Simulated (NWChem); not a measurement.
Species: CH$_{5}$ClOSn; SMILES C[O][SnH2][Cl]

```xyz
9

Sn     0.6097     0.0250     0.0272
Cl    -0.9467     1.7928    -0.0496
O     -0.3680    -1.6175    -0.4712
C     -1.4861    -2.0575     0.2476
H      1.7584     0.2429    -1.2072
H      1.1406    -0.0826     1.6496
H     -1.2628    -2.2656     1.3133
H     -1.8400    -2.9999    -0.2028
H     -2.3252    -1.3370     0.2150
```
Atoms are numbered in this order, from 1.

All runs: NWChem. Medium grid unless said otherwise, to which SCAN and Minnesota functionals are sensitive. Coordinates come from a PBE0/def2-SVP optimisation. def2 effective core potentials on Sn; no spin-orbit coupling.

For level PW91/def2-SVP:

- highest occupied level (eV) = -6.22
- orbital gap (eV) = 4.47
- dipole (D) = 1.87

**Question.** What are these values for level r2SCAN/def2-SVP?

**Answer.** 
| Property | Value |
|---|---|
| highest occupied level (eV) | -6.54 |
| orbital gap (eV) | 5.06 |
| dipole (D) | 2.04 |
